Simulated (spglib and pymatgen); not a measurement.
Space group Pnma (No. 62); a = 10.8172 Å, b = 5.4319 Å, c = 10.9220 Å, α = β = γ = 90.00°

```tsv
atom	site	symmetry	x	y	z
K	4c	.m.	0.0299	0.2500	0.1613
K	4c	.m.	0.1537	0.2500	0.5676
```

Problem. Describe the stacking of atomic layers parallel to (001) and the surface mesh of an ideal cut.

Solution. Surface mesh 5.432 Å × 10.817 Å, angle 90.0°, area 58.76 Å². The stacking repeats (up to a lateral shift) every 10.922 Å. Layers (atoms within 0.1 Å grouped), per mesh:

```json
[
 {"layer": "1", "height (Å)": "0.00", "atoms": "K", "gap to next (Å)": "1.02"},
 {"layer": "2", "height (Å)": "1.02", "atoms": "K", "gap to next (Å)": "1.48"},
 {"layer": "3", "height (Å)": "2.50", "atoms": "K", "gap to next (Å)": "1.02"},
 {"layer": "4", "height (Å)": "3.52", "atoms": "K", "gap to next (Å)": "1.94"},
 {"layer": "5", "height (Å)": "5.46", "atoms": "K", "gap to next (Å)": "1.02"},
 {"layer": "6", "height (Å)": "6.48", "atoms": "K", "gap to next (Å)": "1.48"},
 {"layer": "7", "height (Å)": "7.96", "atoms": "K", "gap to next (Å)": "1.02"},
 {"layer": "8", "height (Å)": "8.98", "atoms": "K", "gap to next (Å)": "1.94"}
]
```

Coordinates from mp-1080043 of the Materials Project (computed, not measured). (spglib and pymatgen; tolerance 0.01 Å.)
